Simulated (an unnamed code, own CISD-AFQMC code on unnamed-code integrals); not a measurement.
HAlFS, SMILES `[F][Al-][SH]` (excited triplet; F–Al–S–H torsion 85°) (charge -1, multiplicity 3). This triplet is an excited state, 1.75 eV above the relaxed singlet at the level composite: frozen-core CCSD(T) with HF/aug-cc-pVQZ and the correlation energy extrapolated as X^-3 from aug-cc-pVTZ and aug-cc-pVQZ, plus CCSDT(Q) minus CCSD(T) in aug-cc-pVDZ // PBE0-D3(BJ)/def2-TZVPD (unnamed code).

Cartesian coordinates (Å):
SMILES: [F][Al-][SH]
```xyz
4

F      2.0607    -0.5434     0.1518
Al     0.8946     0.6014    -0.3468
S     -1.2000     0.4218     0.5152
H     -1.7553    -0.4799    -0.3202
```
Charge -1, spin multiplicity 3.

Frozen-core energies in aug-cc-pVDZ from the unnamed code at a geometry from PBE0-D3(BJ)/def2-TZVPD; the HF reference has <S^2> = 2.00 and the T1 diagnostic is 0.018.

```json
[
 {"level": "HF", "energy (Ha)": "-739.58301"},
 {"level": "MP2", "energy (Ha)": "-739.98447"},
 {"level": "CCSD", "energy (Ha)": "-740.00652"},
 {"level": "CCSD(T)", "energy (Ha)": "-740.01901"}
]
```

Question: Estimate the energies of CCSDT, phaseless AFQMC, CISD trial (own CISD-AFQMC code on the unnamed code integrals; ±0.38 mHa) and CCSDT(Q), and give each level's difference from CCSDT(Q).

Answer: 
```
level                                                                             energy (Ha)  difference from CCSDT(Q) (mHa)
--------------------------------------------------------------------------------  -----------  ------------------------------
MP2                                                                                -739.98447                           36.52
CCSD                                                                               -740.00652                           14.47
CCSD(T)                                                                            -740.01901                            1.98
CCSDT                                                                              -740.02009                            0.90
phaseless AFQMC, CISD trial (own CISD-AFQMC code on the unnamed code integrals; ±0.38 mHa)   -740.02019                            0.80
CCSDT(Q)                                                                           -740.02099                            0.00
```
